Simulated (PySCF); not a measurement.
Gas-phase reaction: SnH₄ + SnCl₂ = SnH₃Cl + SnHCl

Computed with PySCF and rigid-rotor harmonic-oscillator thermochemistry at 1 bar. † marks an energy on the PBE0/def2-TZVP geometry and frequencies. CCSD(T) freezes the core. All species are closed-shell singlets. Sn: scalar-relativistic def2 core potential, no spin-orbit coupling. SnH₃Cl, SnHCl: computed as isolated molecules; such fragments, hydroxides, amides, oligomers or adducts are transient or little studied in the gas. CCSD(T) isn't extrapolated to the basis-set limit.

M06-2X/def2-TZVP† gives ΔH°(298 K) = 57 kJ.

**Question.** What do CCSD(T)/def2-TZVPP†, r2SCAN/def2-TZVP†, LDA/def2-TZVP† give?

**Answer.** CCSD(T)/def2-TZVPP†: 64 kJ; r2SCAN/def2-TZVP†: 70 kJ; LDA/def2-TZVP†: 77 kJ. For scale, ΔH°(298 K) is 57 kJ at this level, 64 kJ at ωB97M-V/def2-TZVP†, and runs from 51 to 77 kJ over the 18 levels computed.
